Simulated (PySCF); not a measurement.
Method: PBE-D3(BJ)/def2-TZVP // B3LYP-D3(BJ)/def2-TZVP in PySCF 2.14.0. Isolated molecules, 0 K electronic values unless said otherwise. One relaxed conformer stands for a flexible species; it need not be the lowest. Delta-SCF ions had no search for a lower state. 

Reference species (SMILES): `NB(C)B` (neutral, multiplicity 1).

The LUMO is -2.50 eV and the HOMO comes out as -6.36 eV. The vertical ionisation energy (Delta-SCF) comes out as 9.64 eV.

Changed species: `NC(B)B`.

### Question
Give the shifts of the LUMO, HOMO and vertical ionisation energy (Delta-SCF).

### Answer
the LUMO falls by 0.20 eV, to -2.70 eV; the HOMO rises by 0.73 eV, to -5.63 eV; the vertical ionisation energy (Delta-SCF) decreases by 0.40 eV, to 9.24 eV.
